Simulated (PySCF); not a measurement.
Gas-phase reaction: GaH + O ⇌ GaOH

Method: PySCF energies plus ideal-gas RRHO corrections (1 bar). † marks an energy on the PBE0/def2-TZVP geometry and frequencies; other levels use their own. MP2 freezes the core. 6-31G* has spherical d functions here. Open shells (unrestricted): O (multiplicity 3); the rest are closed-shell singlets. Spin-orbit splitting is ignored; it lowers the true energy and changes the entropy of O. B3LYP is the form with VWN-RPA correlation. Ga: all electrons, no relativistic terms. GaH, GaOH: computed as isolated molecules; such fragments, hydroxides, amides, oligomers or adducts are transient or little studied in the gas. MP2 isn't extrapolated to the basis-set limit.

```json
[
 {"level": "B3LYP/6-31G*", "ΔH°(298 K), kJ": "[?]"},
 {"level": "BLYP/def2-TZVP†", "ΔH°(298 K), kJ": "[?]"},
 {"level": "HF/6-31G*", "ΔH°(298 K), kJ": "-339"},
 {"level": "M06-2X/def2-TZVP†", "ΔH°(298 K), kJ": "-616"},
 {"level": "MP2/def2-TZVPP†", "ΔH°(298 K), kJ": "[?]"},
 {"level": "PBE/def2-TZVP†", "ΔH°(298 K), kJ": "[?]"},
 {"level": "PBE0/def2-QZVP†", "ΔH°(298 K), kJ": "-604"},
 {"level": "PBE0/def2-TZVP", "ΔH°(298 K), kJ": "-597"},
 {"level": "ωB97X-V/def2-TZVP†", "ΔH°(298 K), kJ": "-603"}
]
```

Question: Fill in the missing entries.

Answer: 
- B3LYP/6-31G*, ΔH°(298 K), kJ: -570
- BLYP/def2-TZVP†, ΔH°(298 K), kJ: -612
- MP2/def2-TZVPP†, ΔH°(298 K), kJ: -639
- PBE/def2-TZVP†, ΔH°(298 K), kJ: -634
